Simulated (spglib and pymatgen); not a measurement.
A powder of PrMg₂ is cubic.

Simulated powder pattern, Cu Kα, λ = 1.54184 Å (kinematic, ideal powder, no thermal factors, no anomalous dispersion; the 18 strongest lines at most, above 1 %, up to 2θ = 90°):

```json
[
 {"2θ (°)": "17.66", "I/Imax (%)": "56"},
 {"2θ (°)": "29.03", "I/Imax (%)": "97"},
 {"2θ (°)": "34.18", "I/Imax (%)": "100"},
 {"2θ (°)": "35.75", "I/Imax (%)": "5.0"},
 {"2θ (°)": "41.51", "I/Imax (%)": "7.4"},
 {"2θ (°)": "45.44", "I/Imax (%)": "16"},
 {"2θ (°)": "51.45", "I/Imax (%)": "39"},
 {"2θ (°)": "54.83", "I/Imax (%)": "34"},
 {"2θ (°)": "60.16", "I/Imax (%)": "22"},
 {"2θ (°)": "63.23", "I/Imax (%)": "12"},
 {"2θ (°)": "68.16", "I/Imax (%)": "17"},
 {"2θ (°)": "71.04", "I/Imax (%)": "11"},
 {"2θ (°)": "71.99", "I/Imax (%)": "1.7"},
 {"2θ (°)": "75.74", "I/Imax (%)": "1.8"},
 {"2θ (°)": "78.51", "I/Imax (%)": "6.5"},
 {"2θ (°)": "83.06", "I/Imax (%)": "20"},
 {"2θ (°)": "85.78", "I/Imax (%)": "21"}
]
```

Question: What lattice and cell parameters give these lines?

Answer: With 1/d² = (h² + k² + l²)/a², the values of sin²θ stand in the ratios 3 : 8 : 11 : 12 : 16 : 19 : 24 : 27 : 32 : 35 : 40 : 43 : 44 : 48 : 51 : 56 : 59. Centring F, a = 8.7008 Å, b = 8.7008 Å, c = 8.7008 Å, α = 90.00°, β = 90.00°, γ = 90.00°. Lines: 17.66° (111), 29.03° (220), 34.18° (311), 35.75° (222), 41.51° (400), 45.44° (331), 51.45° (422), 54.83° (511)+(333), 60.16° (440), 63.23° (531), 68.16° (620), 71.04° (533), 71.99° (622), 75.74° (444), 78.51° (711)+(551), 83.06° (642), 85.78° (731)+(553). The structure behind the pattern has space group Fd-3m, origin choice 1 (No. 227); the lines alone need not fix it.

The structure is the DFT-relaxed one (GGA, GGA+U or r2SCAN) of Materials Project entry mp-30775. Analysis: spglib and pymatgen, 0.01 Å.
